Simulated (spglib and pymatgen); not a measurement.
Data:

```
CELL_PARAMETERS angstrom
      9.54687     0.00000     0.00000
      0.00000     9.54687     0.00000
      0.00000     0.00000     3.31781
ATOMIC_POSITIONS crystal
  V  0.62615 0.68555 0.50000
  V  0.37385 0.31445 0.50000
  V  0.31445 0.62615 0.50000
  V  0.68555 0.37385 0.50000
  V  0.89787 0.78941 0.00000
  V  0.10213 0.21059 0.00000
  V  0.21059 0.89787 0.00000
  V  0.78941 0.10213 0.00000
  V  0.50000 0.00000 0.50000
  V  0.00000 0.50000 0.50000
  V  0.00000 0.00000 0.50000
  V  0.50000 0.50000 0.00000
  As 0.74519 0.91240 0.50000
  As 0.25481 0.08760 0.50000
  As 0.08760 0.74519 0.50000
  As 0.91240 0.25481 0.50000
  As 0.78293 0.54827 0.00000
  As 0.21707 0.45173 0.00000
  As 0.45173 0.78293 0.00000
  As 0.54827 0.21707 0.00000
```

Question: What is the symmetry of this crystal? Give space group, standard cell and sites.

Answer: Tetragonal, point group 4/m, Pearson symbol tP20; the primitive cell holds 20 atoms. Sites, in one of the equivalent choices of origin:

Space group P4/m (No. 83); a = b = 9.547 Å, c = 3.318 Å, α = β = γ = 90.00°

```
atom  site  symmetry       x       y       z
----  ----  --------  ------  ------  ------
V       4k       m..  0.3739  0.3145  0.5000
V       4j       m..  0.1021  0.2106  0.0000
V       2f     2/m..  0.0000  0.5000  0.5000
V       1b     4/m..  0.0000  0.0000  0.5000
V       1c     4/m..  0.5000  0.5000  0.0000
As      4k       m..  0.2548  0.0876  0.5000
As      4j       m..  0.2171  0.4517  0.0000
```

The structure is the DFT-relaxed one (GGA, GGA+U or r2SCAN) of Materials Project entry mp-540701. (spglib and pymatgen; tolerance 0.01 Å.)
